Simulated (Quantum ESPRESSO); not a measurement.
Output of a Quantum ESPRESSO run (abridged):

```
     Message from routine setup:
     using ibrav=0 with symmetry is DISCOURAGED, use correct ibrav instead
     G-vector sticks info
     --------------------
     sticks:   dense  smooth     PW     G-vecs:    dense   smooth      PW
     Sum        1039     823    253                21883    15593    2637

     bravais-lattice index     =            0
     lattice parameter (alat)  =       8.6328  a.u.
     unit-cell volume          =     454.9326 (a.u.)^3
     number of atoms/cell      =            2
     number of atomic types    =            2
     number of electrons       =        28.00
     number of Kohn-Sham states=           18
     kinetic-energy cutoff     =      40.0000  Ry
     charge density cutoff     =     200.0000  Ry
     scf convergence threshold =      1.0E-11
     mixing beta               =       0.7000
     number of iterations used =            8  plain     mixing
     Exchange-correlation=  SLA  PZ   NOGX NOGC
                           (   1   1   0   0   0   0   0)

     crystal axes: (cart. coord. in units of alat)
               a(1) = (   0.000000   0.707107   0.707107 )
               a(2) = (   0.707107   0.000000   0.707107 )
               a(3) = (   0.707107   0.707107   0.000000 )

     reciprocal axes: (cart. coord. in units 2 pi/alat)
               b(1) = ( -0.707107  0.707107  0.707107 )
               b(2) = (  0.707107 -0.707107  0.707107 )
               b(3) = (  0.707107  0.707107 -0.707107 )

     ./in_lda_v1.4.uspp.F.UPF
     Pseudo is Ultrasoft + core correction, Zval = 13.0
     Using radial grid of  889 points,  6 beta functions with:
     Q(r) pseudized with  6 coefficients,  rinner =    1.400   1.400   1.400
                                                       1.400   1.400

     ./sb_lda_v1.4.uspp.F.UPF
     Pseudo is Ultrasoft + core correction, Zval = 15.0
     Using radial grid of  891 points,  6 beta functions with:
     Q(r) pseudized with  8 coefficients,  rinner =    1.350   1.350   1.350
                                                       1.350   1.350

     atomic species   valence    mass     pseudopotential
     In               13.00   114.81800     In( 1.00)
     Sb               15.00   121.76000     Sb( 1.00)

      6 Sym. Ops. (no inversion) found

   Cartesian axes

     site n.     atom                  positions (alat units)
         1        In     tau(   1) = (   0.0063187   0.0063187   0.0063187  )
         2        Sb     tau(   2) = (   0.3535534   0.3535534   0.3535534  )

     number of k points=    19  Fermi-Dirac smearing, width (Ry)=  0.0007
                       cart. coord. in units 2pi/alat
        k(    1) = (   0.0000000   0.0000000   0.0000000), wk =   0.0160000
        k(    2) = (   0.1414214   0.1414214  -0.1414214), wk =   0.0960000
        k(    3) = (   0.2828427   0.2828427  -0.2828427), wk =   0.0960000
   [... 16 lines left out ...]

     Dense  grid:    21883 G-vectors     FFT dimensions: (  40,  40,  40)

     Smooth grid:    15593 G-vectors     FFT dimensions: (  36,  36,  36)

     Initial potential from superposition of free atoms

     starting charge      25.5000, renormalised to      28.0000

     Self-consistent Calculation

     iteration #  1     ecut=    40.00 Ry     beta= 0.70
     Davidson diagonalization with overlap
     ethr =  1.00E-02,  avg # of iterations =  4.4

     total energy              =    -315.73210080 Ry
     estimated scf accuracy    <       4.53795079 Ry

     iteration #  2     ecut=    40.00 Ry     beta= 0.70
     Davidson diagonalization with overlap
     ethr =  1.00E-02,  avg # of iterations =  2.0

     total energy              =    -317.47257959 Ry
     estimated scf accuracy    <       1.18950478 Ry

     iteration #  3     ecut=    40.00 Ry     beta= 0.70
     Davidson diagonalization with overlap
     ethr =  4.25E-03,  avg # of iterations =  2.0

     total energy              =    -317.68361134 Ry
     estimated scf accuracy    <       0.01657504 Ry

   [... 6 blocks of this kind left out ...]

     iteration # 10     ecut=    40.00 Ry     beta= 0.70
     Davidson diagonalization with overlap
     ethr =  2.27E-13,  avg # of iterations =  3.5

     total energy              =    -317.68781525 Ry
     estimated scf accuracy    <          1.6E-11 Ry

     iteration # 11     ecut=    40.00 Ry     beta= 0.70
     Davidson diagonalization with overlap
     ethr =  1.00E-13,  avg # of iterations =  2.0

     End of self-consistent calculation

          k = 0.0000 0.0000 0.0000 (  1917 PWs)   bands (ev):

   -21.2426 -21.2344 -21.2344 -21.2181 -21.2181  -7.2980  -7.2821  -7.2821
    -7.1983  -7.1983  -3.6050   6.8672   7.1368   7.3202   7.3202  10.1266
    10.1266  10.2846

          k = 0.1414 0.1414-0.1414 (  1943 PWs)   bands (ev):

   -21.2423 -21.2343 -21.2341 -21.2180 -21.2178  -7.3065  -7.2846  -7.2756
    -7.1991  -7.1984  -3.2479   4.2583   6.7144   6.8772   8.0665  10.6741
    10.8630  11.2766

   [... 17 blocks of this kind left out ...]

     the Fermi energy is     7.3202 ev

!    total energy              =    -317.68781525 Ry
     estimated scf accuracy    <          3.1E-13 Ry
     smearing contrib. (-TS)   =      -0.00001630 Ry
     internal energy E=F+TS    =    -317.68779894 Ry

     The total energy is F=E-TS. E is the sum of the following terms:
     one-electron contribution =    -160.33543269 Ry
     hartree contribution      =      96.82742044 Ry
     xc contribution           =     -80.61616899 Ry
     ewald contribution        =    -173.56361770 Ry

     convergence has been achieved in  11 iterations

     Forces acting on atoms (cartesian axes, Ry/au):

     atom    1 type  1   force =    -0.00798224   -0.00798224   -0.00798224
     atom    2 type  2   force =     0.00798224    0.00798224    0.00798224

     Total force =     0.019552     Total SCF correction =     0.000001

          total   stress  (Ry/bohr**3)                   (kbar)     P=       -4.69
  -0.00003188   0.00003795   0.00003795           -4.69        5.58        5.58
   0.00003795  -0.00003188   0.00003795            5.58       -4.69        5.58
   0.00003795   0.00003795  -0.00003188            5.58        5.58       -4.69

   JOB DONE.
```

Q: What input produced this log?

A: Other spellings and defaults could give the same log, and not every line can be read from it. The input that was run (DFT, LDA (PZ), plane waves, GBRV 1.5 ultrasoft (LDA) pseudopotentials):

```fortran
&CONTROL
    calculation = 'scf',
    prefix = 'run',
    outdir = './tmp',
    pseudo_dir = './',
    tprnfor = .true.,
    tstress = .true.,
/
&SYSTEM
    ibrav = 0,
    nat = 2,
    ntyp = 2,
    ecutwfc = 40,
    ecutrho = 200,
    occupations = 'smearing',
    smearing = 'fermi-dirac',
    degauss = 0.000734986,
/
&ELECTRONS
    conv_thr = 1.0e-11,
/
ATOMIC_SPECIES
In   114.8180  in_lda_v1.4.uspp.F.UPF
Sb   121.7600  sb_lda_v1.4.uspp.F.UPF
ATOMIC_POSITIONS {angstrom}
In    0.02886578    0.02886578    0.02886578
Sb    1.61514000    1.61514000    1.61514000
K_POINTS {automatic}
5 5 5  0 0 0
CELL_PARAMETERS {angstrom}
   0.00000000     3.23028000     3.23028000
   3.23028000     0.00000000     3.23028000
   3.23028000     3.23028000     0.00000000
```

The starting cell has typed, rounded lattice constants, without a prior relaxation at this level. Its lattice was rescaled by up to half a per cent. One atom was moved a little off its site on purpose. The run gives no clean gap (levels at the Fermi energy touch, overlap or are partly filled at this smearing), which alone does not show that the compound is a metal.
